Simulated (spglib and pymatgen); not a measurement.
# BaNaPO$_{4}$ in P3m1

```cif
data_Ba2Na2O8P2
_chemical_formula_sum 'Na2 Ba2 P2 O8'
_space_group_name_H-M_alt 'P3m1'
_space_group_IT_number 156
_space_group_name_Hall 'P 3 -2"'
_cell_length_a 5.69731
_cell_length_b 5.69731
_cell_length_c 7.31332
_cell_angle_alpha 90.000
_cell_angle_beta 90.000
_cell_angle_gamma 120.000
loop_
_atom_site_label
_atom_site_type_symbol
_atom_site_symmetry_multiplicity
_atom_site_Wyckoff_symbol
_atom_site_fract_x
_atom_site_fract_y
_atom_site_fract_z
_atom_site_occupancy
Na1 Na 1 a 0.00000 0.00000 0.99295 1
Na2 Na 1 b 0.33333 0.66667 0.81063 1
Ba1 Ba 1 a 0.00000 0.00000 0.51250 1
Ba2 Ba 1 c 0.66667 0.33333 0.15296 1
P1 P 1 b 0.33333 0.66667 0.28516 1
P2 P 1 c 0.66667 0.33333 0.72059 1
O1 O 3 d 0.18498 0.36996 0.20758 1
O2 O 3 d 0.37184 0.18592 0.79915 1
O3 O 1 b 0.33333 0.66667 0.49527 1
O4 O 1 c 0.66667 0.33333 0.50970 1
```

Question: Do the factor-group analysis of the Γ-point phonons.

Answer: Point group 3m, 14 atoms in the primitive cell, 42 modes. Γ = 12A1 + 2A2 + 14E. Acoustic: A1 + E. IR active: 11A1 + 13E. Raman active: 11A1 + 13E. Silent: 2A2. (Labels as in phonopy's character tables, standard setting.)

Coordinates from mp-1227883 of the Materials Project (computed, not measured). (spglib and pymatgen; tolerance 0.01 Å.)
